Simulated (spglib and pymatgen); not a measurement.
Space group Pnma (No. 62); a = 10.150 Å, b = 4.243 Å, c = 10.912 Å, α = 90.00°, β = 90.00°, γ = 90.00°

```csv
atom,site,symmetry,x,y,z
Ba,4c,.m.,0.2473,0.2500,0.1748
Al,4c,.m.,0.1004,0.2500,0.4531
Al,4c,.m.,0.0410,0.2500,0.8822
Si,4c,.m.,0.0236,0.7500,0.3444
Si,4c,.m.,0.3544,0.2500,0.4588
```

### Question
Decompose the zone-centre vibrations into irreducible representations and say which are IR or Raman active.

### Answer
Point group mmm, 20 atoms in the primitive cell, 60 modes. Γ = 10Ag + 5B1g + 10B2g + 5B3g + 5Au + 10B1u + 5B2u + 10B3u. Acoustic: B1u + B2u + B3u. IR active: 9B1u + 4B2u + 9B3u. Raman active: 10Ag + 5B1g + 10B2g + 5B3g. Silent: 5Au. (Labels as in phonopy's character tables, standard setting.)

### Question
Which tensor components does the point group allow?

### Answer
- Point group = mmm
- Centre of inversion = yes
- Chiral (Sohncke) group = no
- Spontaneous polarisation = forbidden
- Dielectric tensor = 3 independent; non-zero ε11, ε22, ε33
- Piezoelectric tensor = all zero
- Elastic tensor = 9 independent; non-zero C11, C12, C13, C22, C23, C33, C44, C55, C66

(Cartesian frame: a along x, b in the xy plane; Voigt indices.)

The structure is the DFT-relaxed one (GGA, GGA+U or r2SCAN) of Materials Project entry mp-5506. (spglib and pymatgen; tolerance 0.01 Å.)
